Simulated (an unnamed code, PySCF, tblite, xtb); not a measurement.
Bond stretch in SMILES O=CO (CH2O2), singlet. The C2–H5 bond (C2 also carries O, O; H5 carries nothing else) is stretched with both fragments frozen at the PBE0/def2-TZVP optimised geometry.

- GFN2-xTB, 300 K electronic temperature (tblite)
- UKS-LDA (SVWN5)/6-31G* = unrestricted LDA (SVWN5)/6-31G*, spherical d (PySCF 2.14.0)
- GFN1-xTB (xtb)
- MRCISD+Q = FIC MRCISD+Q on CASSCF(2,2)/cc-pVTZ, frozen core (unnamed code)

Energies relative to the lowest point of each curve near equilibrium, in kJ/mol; the last columns give the difference from MRCISD+Q:

```csv
R / Å,GFN2-xTB,UKS-LDA (SVWN5)/6-31G*,GFN1-xTB,MRCISD+Q,GFN2-xTB − MRCISD+Q,UKS-LDA (SVWN5)/6-31G* − MRCISD+Q,GFN1-xTB − MRCISD+Q
0.87,127.7,146.7,137.3,127.3,0.4,19.4,10.0
0.94,51.4,63.6,56.8,51.5,-0.1,12.1,5.4
1.00,17.2,23.8,20.1,16.8,0.4,7.0,3.2
1.04,5.6,9.1,7.1,5.1,0.5,4.0,2.0
1.05,3.8,6.6,5.0,3.3,0.5,3.3,1.7
1.10,0.0,0.0,0.0,0.0,0.0,0.0,0.0
1.14,2.1,0.6,1.5,3.0,-0.9,-2.4,-1.5
1.16,4.5,2.5,3.7,6.1,-1.6,-3.6,-2.4
1.19,9.5,7.0,8.6,12.2,-2.7,-5.2,-3.6
1.26,26.0,23.3,25.6,32.2,-6.3,-8.9,-6.6
1.35,53.8,52.6,56.1,65.7,-12.0,-13.2,-9.7
1.48,100.1,102.5,109.1,121.0,-20.9,-18.5,-11.9
1.65,164.4,170.4,182.5,193.7,-29.3,-23.3,-11.2
1.82,226.5,234.5,253.1,258.7,-32.2,-24.3,-5.6
1.99,283.2,292.2,317.3,312.8,-29.5,-20.5,4.5
2.21,346.3,356.8,387.5,365.4,-19.1,-8.6,22.1
2.44,398.8,409.8,444.7,401.8,-3.0,8.0,42.9
2.71,444.2,444.2,493.3,426.3,17.8,17.9,67.0
2.99,475.6,462.3,527.1,439.1,36.6,23.3,88.1
3.35,498.9,473.0,553.2,446.0,52.8,27.0,107.1
3.80,509.9,477.9,567.7,448.9,61.0,29.0,118.9
```

GFN2-xTB is furthest from MRCISD+Q at 3.80 (61.0 kJ/mol, above); its mean absolute difference over the points is 15.6 kJ/mol.

UKS-LDA (SVWN5)/6-31G* is furthest from MRCISD+Q at 3.80 (29.0 kJ/mol, above); its mean absolute difference over the points is 13.3 kJ/mol.

GFN1-xTB is furthest from MRCISD+Q at 3.80 (118.9 kJ/mol, above); its mean absolute difference over the points is 25.0 kJ/mol.

The unrestricted determinant behind UKS-LDA (SVWN5)/6-31G* is spin-contaminated at 2.44 to 3.80 Å (<S²> up to 1.0, against 0.00 for a pure singlet).
